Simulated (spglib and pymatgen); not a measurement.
This cell was written in a non-standard basis with a shifted origin.

```cif
data_K4O6Pb2
_chemical_formula_sum 'K4 O6 Pb2'
_space_group_name_H-M_alt 'P 1'
_space_group_IT_number 1
_cell_length_a 8.75738
_cell_length_b 12.23116
_cell_length_c 6.36227
_cell_angle_alpha 43.235
_cell_angle_beta 43.406
_cell_angle_gamma 29.845
loop_
_space_group_symop_operation_xyz
  'x, y, z'
loop_
_atom_site_label
_atom_site_type_symbol
_atom_site_fract_x
_atom_site_fract_y
_atom_site_fract_z
_atom_site_occupancy
K1 K 0.95874 0.42760 0.12416 1
K2 K 0.41368 0.47266 0.23102 1
K3 K 0.63278 0.75356 0.45012 1
K4 K 0.73964 0.14670 0.90506 1
O1 O 0.91837 0.32725 0.69119 1
O2 O 0.76785 0.84888 0.53175 1
O3 O 0.17261 0.57301 0.94543 1
O4 O 0.33205 0.78468 0.09595 1
O5 O 0.50115 0.11558 0.79845 1
O6 O 0.06535 0.05138 0.36265 1
Pb1 Pb 0.30227 0.05046 0.86087 1
Pb2 Pb 0.00293 0.84980 0.56153 1
```

**Question.** Find the space group, the conventional cell and the occupied Wyckoff positions.

**Answer.** Orthorhombic, point group mm2, Pearson symbol oS24; the primitive cell holds 12 atoms. Sites, in one of the equivalent choices of origin:

Space group Cmc2₁ (No. 36); a = 10.648 Å, b = 6.966 Å, c = 6.018 Å, α = 90.00°, β = 90.00°, γ = 90.00°

```
atom  site  symmetry       x       y       z
----  ----  --------  ------  ------  ------
K       8b         1  0.3370  0.1404  0.2352
Pb      4a       m..  0.0000  0.1003  0.2689
O       8b         1  0.1334  0.0321  0.0049
O       4a       m..  0.0000  0.3771  0.3760
```

The structure is the DFT-relaxed one (GGA, GGA+U or r2SCAN) of Materials Project entry mp-22756. By spglib and pymatgen, symprec 0.01 Å.
